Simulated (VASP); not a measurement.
# Shielding tensors and field gradients of SrCl2, part 4 of 4

Aim: NMR shielding tensors and field gradients of SrCl2. The cell is of the fluorite type, one of the forms listed for this formula, which need not be the common one. The start is a cell from a database of measured crystal structures.

VASP 6.6.1, plane waves and PAW; the level of theory is named at each step.

So far. Step 2 (Ground state): The cell has a gap of 5.41 eV on this mesh. Spin-orbit coupling is left out, which can shift or reorder these edges.

## 4. Another functional (continued)

Level of this step: chemical shifts by linear response (GIPAW), PBEsol; plane waves and PAW (Sr_sv, Cl) (VASP).

From OUTCAR (step 4):

```text
The static configuration has the point symmetry O_h .

 Found     16 irreducible k-points:

   NELECT =      24.0000    total number of electrons

  Total       -0.4793908     -0.4793908     -0.4793908      0.0000000      0.0000000      0.0000000
  in kB       -9.0471152     -9.0471152     -9.0471152      0.0000000      0.0000000      0.0000000
  external PRESSURE =      -9.0471152 kB  Pullay stress =       0.0000000 kB

 POSITION                                       TOTAL-FORCE (eV/Angst)
 -----------------------------------------------------------------------------------
      0.00000      0.00000      0.00000         0.000000      0.000000     -0.000000
      5.23252      5.23252      5.23252         0.000000     -0.000000      0.000000
      1.74418      1.74418      1.74418        -0.000000      0.000000     -0.000000
 -----------------------------------------------------------------------------------
    total drift:                                0.000000     -0.000000      0.000000

  ORBITAL MAGNETIC SUSCEPTIBILITY, excluding core contribution
 -------------------------------------------------------------
  Approximate magnetic susceptibility, pGv (10^-6 cm^3/mole)
     1        -59.032640          0.000000         -0.000000
     2         -0.000000        -59.032640          0.000000
     3         -0.000000          0.000000        -59.032640
 -------------------------------------------------------------
  Approximate magnetic susceptibility, vGv (10^-6 cm^3/mole)
     1        -51.348262         -0.000000         -0.000000
     2         -0.000000        -51.348262         -0.000000
     3          0.000000          0.000000        -51.348262

  BDIR labels direction of applied magnetic field (i.e. B0)
  For BDIR==1, B0 along x-axis, etc.
  Induced field listed along cartesian directions for each BDIR
 ------------------------------------------------------------------------------------------
                 EXCLUDING G=0 CONTRIBUTION              INCLUDING G=0 CONTRIBUTION
 ------------------------------------------------------------------------------------------
  ion  BDIR            X           Y           Z                X           Y           Z
          (   iso_shield        span        skew ) (   iso_shield        span        skew )
 ------------------------------------------------------------------------------------------
    1     1    2910.0664      0.0000      0.0000        2920.9065      0.0000      0.0000
          2      -0.0000   2910.0664     -0.0000          -0.0000   2920.9065     -0.0000
          3       0.0000      0.0000   2910.0664           0.0000      0.0000   2920.9065
          (    2910.0664      0.0000      0.0000 ) (    2920.9065      0.0000      0.0000 )

    2     1     722.4852      0.0000     -0.0000         733.3252     -0.0000     -0.0000
          2       0.0000    722.4852      0.0000           0.0000    733.3252      0.0000
          3       0.0000     -0.0000    722.4852           0.0000     -0.0000    733.3252
          (     722.4852      0.0000      0.0000 ) (     733.3252      0.0000      0.0000 )

    3     1     722.4852      0.0000     -0.0000         733.3252     -0.0000     -0.0000
          2       0.0000    722.4852     -0.0000           0.0000    733.3252     -0.0000
          3      -0.0000     -0.0000    722.4852          -0.0000     -0.0000    733.3252
          (     722.4852      0.0000      0.0000 ) (     733.3252      0.0000      0.0000 )
 ------------------------------------------------------------------------------------------

[... 10 parts as in an earlier step ...]

[... 1 further part left out ...]
```

The PAW data sets were made with PBE, which is usual practice but a small mismatch for other functionals.

Numbers from this step:

| Item | Value |
| --- | --- |
| free energy (TOTEN) | -13.34 eV |
| Fermi energy | 0.1858 eV |
| pressure | -0.9047 GPa |
| gap on the k-mesh | 5.131 eV |
| least direct gap on the k-mesh | 5.359 eV |

Valence and core; the G = 0 term is that of a spherical sample. NMR shielding, by row:

```
atom  isotropic shielding (ppm)  span (ppm)  skew  isotropic shielding without the G = 0 term (ppm)
 Sr1                       2921           0     -                                              2910
 Cl2                      733.3           0     -                                             722.5
 Cl3                      733.3           0     -                                             722.5
```

Ordered as |Vzz| ≥ |Vxx| ≥ |Vyy|, the program's way. Electric field gradients, by row:

```
atom  Vxx (V/Å²)  Vyy (V/Å²)  Vzz (V/Å²)  asymmetry
 Sr1           0           0           0          -
 Cl2           0           0      -0.001          -
 Cl3           0           0      -0.001          -
```

Against the first shielding run the largest change is -24.7 ppm, on Sr1.

## 5. Summary

This step: chemical shifts by linear response (GIPAW), PBE, PBEsol; plane waves and PAW (VASP 6.6.1).

Derived from the runs above.

Isotropic shieldings. Cost is wall time times ranks on a shared host. Shieldings by setting:

```
                run  ENCUT (eV)  k mesh  Sr1, Wyckoff letter a (ppm)  Cl2, Wyckoff letter c (ppm)  cost (core minutes)
first shielding run         370   6x6x6                         2946                        752.9                 6.87
 another functional         370   6x6x6                         2921                        733.3                 7.13
```

## 6. What came out

```yaml
sr_isotropic_shielding: 2945.6 ppm
cl_isotropic_shielding: 752.9 ppm
```

In words: At PBE, in the first shielding run, the isotropic shieldings are Sr 2945.6 ppm; Cl 752.9 ppm. In the first shielding run all tensors are isotropic to 0.5 ppm, as the cubic site symmetry asks. In the undistorted cell the field gradients vanish by symmetry; what its table shows is numerical noise. Against the first shielding run, the one with another functional moves the shieldings by at most 25 ppm. Shifts were not obtained, since a shift is the shielding of a reference compound, computed alike, less these values. The G = 0 term is the part set by the sample's shape, taken here for a sphere. Spin-orbit effects on the shifts of and near heavy atoms are left out. No finer mesh was run, so convergence in it isn't shown. VASP's guide advises LASPH and NLSPLINE for shieldings, which this input doesn't set; the effect wasn't tested. Where the functional isn't the one that the data sets were made with, the shieldings hold that mismatch too. The cell is of the fluorite type, one of the forms listed for this formula, which need not be the common one.

Measured cost of this study's runs, whether or not they are used above (VASP, SrCl2, 3 atoms), all on 4 MPI ranks of AMD EPYC 9R14 (Zen 4), shared host:

| run | level | k-mesh | cutoff | wall time |
| --- | --- | --- | --- | --- |
| SCF | PBE | 5×5×5 | 400 eV | 5 s |
| NMR shieldings and field gradients | PBE | 6×6×6 | 370 eV | 1.7 min |
| NMR shieldings and field gradients | PBEsol | 6×6×6 | 370 eV | 1.8 min |

[Lines on the potential files, build, host, timing and source positions are cut from VASP's logs without a mark.]

[Logs are printed without paths, hosts, clocks, repeated set-up lines and the standing remarks that a program may print on its own settings, such as how far it seeks lower states.]

[Hosts, paths, dates, database ids (printed as entryN), source tags and the programs' standing remarks are cut or masked in the printed files.]
